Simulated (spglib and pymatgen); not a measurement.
Space group Cmcm (No. 63); a = 4.3881 Å, b = 26.8987 Å, c = 4.3911 Å, α = 90.00°, β = 90.00°, γ = 90.00°

| atom | site | symmetry | x | y | z |
|---|---|---|---|---|---|
| Nd | 4c | m2m | 0.0000 | 0.6703 | 0.2500 |
| Te | 4c | m2m | 0.0000 | 0.0742 | 0.2500 |
| Te | 4c | m2m | 0.0000 | 0.2063 | 0.7500 |
| Te | 4c | m2m | 0.0000 | 0.4259 | 0.2500 |

Problem. How many optical modes are there at Γ, of which symmetry, and which show in IR and Raman spectra?

Solution. Point group mmm, 8 atoms in the primitive cell, 24 modes. Γ = 4Ag + 4B1g + 4B3g + 4B1u + 4B2u + 4B3u. Acoustic: B1u + B2u + B3u. IR active: 3B1u + 3B2u + 3B3u. Raman active: 4Ag + 4B1g + 4B3g. Silent: none. (Labels as in phonopy's character tables, standard setting.)

Problem. Which tensor components does the point group allow?

Solution. 
| Item | Value |
|---|---|
| Point group | mmm |
| Centre of inversion | yes |
| Chiral (Sohncke) group | no |
| Spontaneous polarisation | forbidden |
| Dielectric tensor | 3 independent; non-zero ε11, ε22, ε33 |
| Piezoelectric tensor | all zero |
| Elastic tensor | 9 independent; non-zero C11, C12, C13, C22, C23, C33, C44, C55, C66 |

(Cartesian frame: a along x, b in the xy plane; Voigt indices.)

Structure: Materials Project mp-740, relaxed with DFT. Analysis: spglib and pymatgen, 0.01 Å.
